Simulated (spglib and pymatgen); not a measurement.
Simulated powder pattern, Co Kα, λ = 1.79026 Å (kinematic, ideal powder, no thermal factors, no anomalous dispersion; the 14 strongest lines at most, above 1 %, up to 2θ = 90°):

```json
[
 {"2θ (°)": "21.15", "I/Imax (%)": "60"},
 {"2θ (°)": "21.56", "I/Imax (%)": "60"},
 {"2θ (°)": "24.05", "I/Imax (%)": "83"},
 {"2θ (°)": "36.39", "I/Imax (%)": "40"},
 {"2θ (°)": "36.95", "I/Imax (%)": "100"},
 {"2θ (°)": "38.69", "I/Imax (%)": "53"},
 {"2θ (°)": "38.87", "I/Imax (%)": "85"},
 {"2θ (°)": "39.92", "I/Imax (%)": "66"},
 {"2θ (°)": "41.53", "I/Imax (%)": "40"},
 {"2θ (°)": "43.88", "I/Imax (%)": "69"},
 {"2θ (°)": "45.30", "I/Imax (%)": "55"},
 {"2θ (°)": "47.58", "I/Imax (%)": "34"},
 {"2θ (°)": "48.87", "I/Imax (%)": "39"},
 {"2θ (°)": "56.05", "I/Imax (%)": "35"}
]
```

Pick the candidate that matches the pattern.
A) Y5Pt3, P6₃/mcm (No. 193), a = b = 8.4537 Å, c = 6.1885 Å, α = β = 90.00°, γ = 120.00°
B) Y3Ge4, Cmcm (No. 63), a = 4.0723 Å, b = 10.6667 Å, c = 14.2658 Å, α = β = γ = 90.00°
C) Y3Pt, Pnma (No. 62), a = 7.0844 Å, b = 9.7572 Å, c = 6.4919 Å, α = β = γ = 90.00°
D) YGe3, Cmcm (No. 63), a = 4.0239 Å, b = 21.0726 Å, c = 3.8946 Å, α = β = γ = 90.00°

C, Y3Pt, Pnma (No. 62), a = 7.0844 Å, b = 9.7572 Å, c = 6.4919 Å, α = β = γ = 90.00°

Other candidates: Y3Ge4, DFT-relaxed, Materials Project mp-17381; YGe3, DFT-relaxed, Materials Project mp-29772; Y5Pt3, DFT-relaxed, Materials Project mp-1178745.

Coordinates from mp-7343 of the Materials Project (computed, not measured). Worked out with spglib and pymatgen to 0.01 Å.
